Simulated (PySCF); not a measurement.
Gas-phase reaction: 3 GeH₂Cl₂ → 2 GeHCl₃ + GeH₂ + 2 H

Computed with PySCF and rigid-rotor harmonic-oscillator thermochemistry at 1 bar. † marks an energy on the PBE0/def2-TZVP geometry and frequencies; other levels use their own. 6-31G* has spherical d functions here. Open shells (unrestricted): H (multiplicity 2); the rest are closed-shell singlets. B3LYP is the form with VWN-RPA correlation. Ge: all electrons, no relativistic terms. GeH₂: computed as isolated molecules; such fragments, hydroxides, amides, oligomers or adducts are transient or little studied in the gas. The harmonic model lacks anharmonicity and excited electronic states, which grow with temperature; levels with a mode under 35 cm⁻¹ are left out.

```json
[
 {"level": "B3LYP/6-31G*", "ΔE electronic, kJ": "633", "ΔH°(298 K), kJ": "595", "ΔS°(298 K), J/K": "206", "ΔG°(600 K), kJ": "467"},
 {"level": "BLYP/def2-TZVP†", "ΔE electronic, kJ": "618", "ΔH°(298 K), kJ": "579", "ΔS°(298 K), J/K": "206", "ΔG°(600 K), kJ": "451"},
 {"level": "M06-2X/def2-TZVP†", "ΔE electronic, kJ": "635", "ΔH°(298 K), kJ": "596", "ΔS°(298 K), J/K": "206", "ΔG°(600 K), kJ": "469"},
 {"level": "PBE/def2-SVP", "ΔE electronic, kJ": "617", "ΔH°(298 K), kJ": "579", "ΔS°(298 K), J/K": "207", "ΔG°(600 K), kJ": "451"},
 {"level": "LDA/def2-TZVP†", "ΔE electronic, kJ": "692", "ΔH°(298 K), kJ": "653", "ΔS°(298 K), J/K": "206", "ΔG°(600 K), kJ": "525"},
 {"level": "ωB97M-V/def2-TZVP†", "ΔE electronic, kJ": "637", "ΔH°(298 K), kJ": "597", "ΔS°(298 K), J/K": "206", "ΔG°(600 K), kJ": "470"}
]
```
ΔH° is lowest at BLYP/def2-TZVP† and highest at LDA/def2-TZVP†. No reference value is set beside these.
